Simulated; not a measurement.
# NiO: electronic free energy of the static lattice less the lowest against volume, fitted and tested on a withheld row

System: NiO, 2 Ni and 2 O in the cell, space group Fm-3m. From the study “NiO: exchange against strain, a fit and a prediction”.

Method: PBEsol with U = 6 eV on Ni d; plane-wave spin-polarised DFT, collinear, PAW, exchange couplings from one run's states; PAW set soft_1. Settings shared by all rows: cutoff 420 eV, 12×12×6 k-mesh, Fermi-Dirac occupations, smearing width 0.05 eV, search for lower states off, 12×12×6 mesh for the sums, bands up to c48, PAW set soft 1, starting moments 1.6 -1.6 0 0 μB. In 7 of the 7 runs the program gave no Tyablikov temperature (mean unsettled).

Each row is one run; the cell is scaled evenly and the fractional positions agree within 0.0002.

Results; the value marked ? is withheld (times on 4 threads of Intel Xeon Platinum 8488C (Sapphire Rapids), shared host):

```tsv
volume (Å³/atom)	electronic free energy of the static lattice less the lowest (meV/atom)	time
8.0296	111.5	2.7 min
8.542	?	2.7 min
8.8062	8.8	3 min
9.0757	0.0	3.4 min
9.3507	2.0	3.3 min
9.6312	13.6	3.7 min
10.209	62.2	4.2 min
```

Fit the rows given and predict the electronic free energy of the static lattice less the lowest at volume = 8.542 Å³/atom.

**Law.** Energy against volume follows the Birch–Murnaghan form, which is a polynomial in the Eulerian strain: third order, a cubic in t = (V/9.0757)^(−2/3) − 1. In symbols, E = c0 + c1 t + c2 t² + c3 t³, with electronic free energy of the static lattice less the lowest in meV/atom.

**Fit.** Least squares on 6 rows gives c0 = 0.024367, c1 = 161.291, c2 = 13270.7 and c3 = 2789.9.

```tsv
volume (Å³/atom)	t	computed	fit	computed − fit
8.0296	0.085069	111.5	111.50	0.00
8.8062	0.0203	8.8	8.79	0.01
9.0757	0	0.0	0.02	-0.02
9.3507	-0.019704	2.0	1.98	0.02
9.6312	-0.038831	13.6	13.61	-0.01
10.209	-0.075448	62.2	62.20	0.00
```

The slope vanishes at t = -0.006089, so the minimum lies at V = 9.0757 × (1 + t)^(−3/2) = 9.159 Å³/atom. There B = V d²E/dV² = (4/9)(1 + t)² (d²E/dt²) / V = 203 GPa.

**Prediction.** At volume = 8.542 Å³/atom, t = 0.041231, so the law predicts 29.43 meV/atom. The computed value is 29.5 meV/atom, within one unit of its last digit of the prediction. The row lies between fitted rows, so this is an interpolation. The miss is of the size of the rounding of the printed values.

[Logs and program files are shortened in this print: banners, set-up blocks, solver, clock and traceback lines can be left out without a mark of their own.]

[Logs are printed without paths, hosts, clocks, repeated set-up lines and the standing remarks that a program may print on its own settings, such as how far it seeks lower states.]

[Hosts, paths, dates, database ids (printed as entryN), source tags and the programs' standing remarks are cut or masked in the printed files.]

[Where a cell is said to come from a database of computed structures, the database is the Materials Project.]
